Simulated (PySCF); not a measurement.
Gas-phase reaction: BHF₂ + FO ⇌ BF₂OH + F

Computed with PySCF and rigid-rotor harmonic-oscillator thermochemistry at 1 bar. † marks an energy on the PBE0/def2-TZVP geometry and frequencies; other levels use their own. MP2 and CCSD(T) freeze the core. 6-31G* has spherical d functions here. Open shells (unrestricted): FO (multiplicity 2, electronic degeneracy 4), F (multiplicity 2, electronic degeneracy 6); the rest are closed-shell singlets. Spin-orbit splitting is ignored; it lowers the true energy and changes the entropy of FO, F. B3LYP is the form with VWN-RPA correlation. BF₂OH: computed as isolated molecules; such fragments, hydroxides, amides, oligomers or adducts are transient or little studied in the gas. MP2 isn't extrapolated to the basis-set limit; its ΔH°(298 K) is -428.1 kJ in def2-SVP and -418.5 kJ in def2-TZVPP. CCSD(T) isn't extrapolated to the basis-set limit; its ΔH°(298 K) is -400.8 kJ in def2-SVP and -392.1 kJ in def2-TZVPP. The harmonic model lacks anharmonicity and excited electronic states, which grow with temperature; levels with a mode under 35 cm⁻¹ are left out. Internal rotation in BF₂OH is treated as a harmonic vibration of one conformer, which makes the entropy rough.

```json
[
 {"level": "B3LYP/6-31G*", "ΔE electronic, kJ": "-342", "ΔH°(298 K), kJ": "-332", "ΔS°(298 K), J/K": "-29", "ΔG°(600 K), kJ": "-316"},
 {"level": "B3LYP/def2-TZVP†", "ΔE electronic, kJ": "-370", "ΔH°(298 K), kJ": "-360", "ΔS°(298 K), J/K": "-28", "ΔG°(600 K), kJ": "-343"},
 {"level": "CCSD(T)/def2-SVP†", "ΔE electronic, kJ": "-411", "ΔH°(298 K), kJ": "-401", "ΔS°(298 K), J/K": "-28", "ΔG°(600 K), kJ": "-385"},
 {"level": "HF/def2-TZVP†", "ΔE electronic, kJ": "-463", "ΔH°(298 K), kJ": "-453", "ΔS°(298 K), J/K": "-28", "ΔG°(600 K), kJ": "-437"},
 {"level": "M06-2X/def2-TZVP†", "ΔE electronic, kJ": "-411", "ΔH°(298 K), kJ": "-401", "ΔS°(298 K), J/K": "-28", "ΔG°(600 K), kJ": "-385"},
 {"level": "MP2/def2-SVP†", "ΔE electronic, kJ": "-438", "ΔH°(298 K), kJ": "-428", "ΔS°(298 K), J/K": "-28", "ΔG°(600 K), kJ": "-412"},
 {"level": "PBE0/def2-QZVP†", "ΔE electronic, kJ": "-388", "ΔH°(298 K), kJ": "-377", "ΔS°(298 K), J/K": "-28", "ΔG°(600 K), kJ": "-361"},
 {"level": "PBE0/def2-TZVP", "ΔE electronic, kJ": "-383", "ΔH°(298 K), kJ": "-373", "ΔS°(298 K), J/K": "-28", "ΔG°(600 K), kJ": "-356"},
 {"level": "r2SCAN/def2-TZVP†", "ΔE electronic, kJ": "-375", "ΔH°(298 K), kJ": "-365", "ΔS°(298 K), J/K": "-28", "ΔG°(600 K), kJ": "-349"},
 {"level": "ωB97X-V/def2-TZVP†", "ΔE electronic, kJ": "-373", "ΔH°(298 K), kJ": "-363", "ΔS°(298 K), J/K": "-28", "ΔG°(600 K), kJ": "-347"}
]
```
ΔH° is lowest at HF/def2-TZVP† and highest at B3LYP/6-31G*. No reference value is set beside these.
